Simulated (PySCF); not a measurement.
Gas-phase reaction: ZnCl2 + F2 = ZnF2 + 2 Cl

Method: PySCF energies plus ideal-gas RRHO corrections (1 bar). † marks an energy on the PBE0/def2-TZVP geometry and frequencies; other levels use their own. MP2 and CCSD(T) freeze the core. 6-31G* has spherical d functions here. Open shells (unrestricted): Cl (multiplicity 2); the rest are closed-shell singlets. Spin-orbit splitting is ignored; it lowers the true energy and changes the entropy of Cl. Zn: all electrons, no relativistic terms. MP2 isn't extrapolated to the basis-set limit. CCSD(T) isn't extrapolated to the basis-set limit.

```
level                ΔH°(298 K), kJ
-------------------  --------------
BLYP/def2-TZVP†          (withheld)
CCSD(T)/def2-SVP†               -27
CCSD(T)/def2-TZVPP†      (withheld)
HF/6-31G*                (withheld)
MP2/def2-SVP†                   -35
PBE/def2-SVP                     69
PBE/def2-TZVP†           (withheld)
PBE0/def2-SVP†                   35
```

Question: Some entries are withheld; supply them.

Answer: 
- BLYP/def2-TZVP†, ΔH°(298 K), kJ: 6
- CCSD(T)/def2-TZVPP†, ΔH°(298 K), kJ: -7
- HF/6-31G*, ΔH°(298 K), kJ: -184
- PBE/def2-TZVP†, ΔH°(298 K), kJ: 50
